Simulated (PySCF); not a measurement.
Gas-phase reaction: 2 GeH2 + C4H10 (n-butane) ⇌ 2 CH3GeH3 + C2H2 (acetylene)

Method: PySCF energies (xtb for GFN2) plus ideal-gas RRHO corrections (1 bar). † marks an energy on the PBE0/def2-TZVP geometry and frequencies; other levels use their own. MP2 freezes the core. All species are closed-shell singlets. Ge: all electrons, no relativistic terms. GeH2: computed as isolated molecules; such fragments, hydroxides, amides, oligomers or adducts are transient or little studied in the gas. MP2 isn't extrapolated to the basis-set limit.

```
level              ΔH°(298 K), kJ
-----------------  --------------
BLYP/def2-TZVP†               -54
GFN2-xTB                      ___
HF/def2-TZVP†                 ___
M06-2X/def2-TZVP†             -64
MP2/def2-SVP†                 -83
MP2/def2-TZVPP†               ___
r2SCAN/def2-TZVP†             ___
LDA/def2-TZVP†                -59
```

Q: Some entries are withheld; supply them.

A: 
- GFN2-xTB, ΔH°(298 K), kJ: 206
- HF/def2-TZVP†, ΔH°(298 K), kJ: -63
- MP2/def2-TZVPP†, ΔH°(298 K), kJ: -124
- r2SCAN/def2-TZVP†, ΔH°(298 K), kJ: -87
